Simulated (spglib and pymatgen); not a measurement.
Given:

```cif
data_La4P28
_chemical_formula_sum 'La4 P28'
_space_group_name_H-M_alt 'P 1'
_space_group_IT_number 1
_cell_length_a 7.04071
_cell_length_b 11.74717
_cell_length_c 10.32887
_cell_angle_alpha 90.000
_cell_angle_beta 129.548
_cell_angle_gamma 90.000
loop_
_space_group_symop_operation_xyz
  'x, y, z'
loop_
_atom_site_label
_atom_site_type_symbol
_atom_site_fract_x
_atom_site_fract_y
_atom_site_fract_z
_atom_site_occupancy
La1 La 0.11400 0.34900 0.71670 1
La2 La 0.88600 0.65100 0.28330 1
La3 La 0.88600 0.84900 0.78330 1
La4 La 0.11400 0.15100 0.21670 1
P1 P 0.71250 0.21970 0.25100 1
P2 P 0.28750 0.78030 0.74900 1
P3 P 0.28750 0.71970 0.24900 1
P4 P 0.71250 0.28030 0.75100 1
P5 P 0.31540 0.46450 0.40960 1
P6 P 0.68460 0.53550 0.59040 1
P7 P 0.68460 0.96450 0.09040 1
P8 P 0.31540 0.03550 0.90960 1
P9 P 0.36250 0.11320 0.73770 1
P10 P 0.63750 0.88680 0.26230 1
P11 P 0.63750 0.61320 0.76230 1
P12 P 0.36250 0.38680 0.23770 1
P13 P 0.70390 0.33860 0.95070 1
P14 P 0.29610 0.66140 0.04930 1
P15 P 0.29610 0.83860 0.54930 1
P16 P 0.70390 0.16140 0.45070 1
P17 P 0.73140 0.10040 0.81970 1
P18 P 0.26860 0.89960 0.18030 1
P19 P 0.26860 0.60040 0.68030 1
P20 P 0.73140 0.39960 0.31970 1
P21 P 0.83690 0.51100 0.99060 1
P22 P 0.16310 0.48900 0.00940 1
P23 P 0.16310 0.01100 0.50940 1
P24 P 0.83690 0.98900 0.49060 1
P25 P 0.31710 0.31140 0.52920 1
P26 P 0.68290 0.68860 0.47080 1
P27 P 0.68290 0.81140 0.97080 1
P28 P 0.31710 0.18860 0.02920 1
```

### Question
Find the space group, the conventional cell and the occupied Wyckoff positions.

### Answer
Monoclinic, point group 2/m, Pearson symbol mP32; the primitive cell holds 32 atoms. Sites, in one of the equivalent choices of origin:

Space group P2₁/c (No. 14); a = 7.041 Å, b = 11.747 Å, c = 10.329 Å, α = 90.00°, β = 129.55°, γ = 90.00°

| atom | site | symmetry | x | y | z |
|---|---|---|---|---|---|
| La | 4e | 1 | 0.1140 | 0.1510 | 0.2167 |
| P | 4e | 1 | 0.7125 | 0.2197 | 0.2510 |
| P | 4e | 1 | 0.3154 | 0.4645 | 0.4096 |
| P | 4e | 1 | 0.3625 | 0.3868 | 0.2377 |
| P | 4e | 1 | 0.2961 | 0.6614 | 0.0493 |
| P | 4e | 1 | 0.2686 | 0.8996 | 0.1803 |
| P | 4e | 1 | 0.1631 | 0.4890 | 0.0094 |
| P | 4e | 1 | 0.3171 | 0.1886 | 0.0292 |

The structure is the DFT-relaxed one (GGA, GGA+U or r2SCAN) of Materials Project entry mp-200. Worked out with spglib and pymatgen to 0.01 Å.
